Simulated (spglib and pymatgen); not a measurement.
SmInPt4 in F-43m

Space group F-43m (No. 216); a = b = c = 7.632 Å, α = β = γ = 90.00°

| atom | site | symmetry | x | y | z |
|---|---|---|---|---|---|
| Sm | 4a | -43m | 0.0000 | 0.0000 | 0.0000 |
| In | 4d | -43m | 0.7500 | 0.7500 | 0.7500 |
| Pt | 16e | .3m | 0.3755 | 0.3755 | 0.3755 |

All Sm atoms are moved by 0.15 Å along [010], the rest is kept.

Which space group has the crystal after this change?

Orthorhombic, point group mm2 (order 4, from 24), Pearson symbol oI12. (No energy is implied.) Sites in one of the equivalent settings:

Space group Imm2 (No. 44); a = b = 5.3966 Å, c = 7.6319 Å, α = β = γ = 90.00°

| atom | site | symmetry | x | y | z |
|---|---|---|---|---|---|
| Sm | 2a | mm2 | 0.0000 | 0.0000 | 0.0197 |
| In | 2b | mm2 | 0.5000 | 0.0000 | 0.2500 |
| Pt | 4c | .m. | 0.2489 | 0.0000 | 0.6245 |
| Pt | 4d | m.. | 0.0000 | 0.2489 | 0.3755 |

The structure is the DFT-relaxed one (GGA, GGA+U or r2SCAN) of Materials Project entry mp-1077380. Worked out with spglib and pymatgen to 0.01 Å.
